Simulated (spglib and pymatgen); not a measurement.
Space group P6/mmm (No. 191); a = 5.571 Å, b = 5.571 Å, c = 3.049 Å, α = 90.00°, β = 90.00°, γ = 120.00°

```tsv
atom	site	symmetry	x	y	z
Nd	1a	6/mmm	0.0000	0.0000	0.0000
B	2c	-6m2	0.3333	0.6667	0.0000
Ru	3g	mmm	0.5000	0.5000	0.5000
```

**Question.** Describe the stacking of atomic layers parallel to (001) and the surface mesh of an ideal cut.

**Answer.** Surface mesh 5.571 Å × 5.571 Å, angle 120.0°, area 26.88 Å². The stacking repeats (up to a lateral shift) every 3.049 Å. Layers (atoms within 0.1 Å grouped), per mesh:

```json
[
 {"layer": "1", "height (Å)": "0.00", "atoms": "B2 Nd", "gap to next (Å)": "1.52"},
 {"layer": "2", "height (Å)": "1.52", "atoms": "Ru3", "gap to next (Å)": "1.52"}
]
```

Coordinates from mp-7099 of the Materials Project (computed, not measured). Worked out with spglib and pymatgen to 0.01 Å.
